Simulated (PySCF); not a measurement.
Gas-phase reaction: BH2F + BF3 ⇌ 2 H + 2 BF2

Energies from PySCF, thermal terms from the rigid-rotor harmonic-oscillator model, ideal gas at 1 bar. † marks an energy on the PBE0/def2-TZVP geometry and frequencies. MP2 freezes the core. Open shells (unrestricted): H (multiplicity 2), BF2 (multiplicity 2); the rest are closed-shell singlets. BH2F: computed as isolated molecules; such fragments, hydroxides, amides, oligomers or adducts are transient or little studied in the gas. MP2 isn't extrapolated to the basis-set limit.

```json
[
 {"level": "BLYP/def2-TZVP†", "ΔH°(298 K), kJ": "844"},
 {"level": "M06-2X/def2-TZVP†", "ΔH°(298 K), kJ": "862"},
 {"level": "MP2/def2-TZVPP†", "ΔH°(298 K), kJ": "(withheld)"},
 {"level": "PBE0/def2-QZVP†", "ΔH°(298 K), kJ": "(withheld)"},
 {"level": "r2SCAN/def2-TZVP†", "ΔH°(298 K), kJ": "834"}
]
```

Question: What belongs in the gaps?

Answer: 
- MP2/def2-TZVPP†, ΔH°(298 K), kJ: 853
- PBE0/def2-QZVP†, ΔH°(298 K), kJ: 841
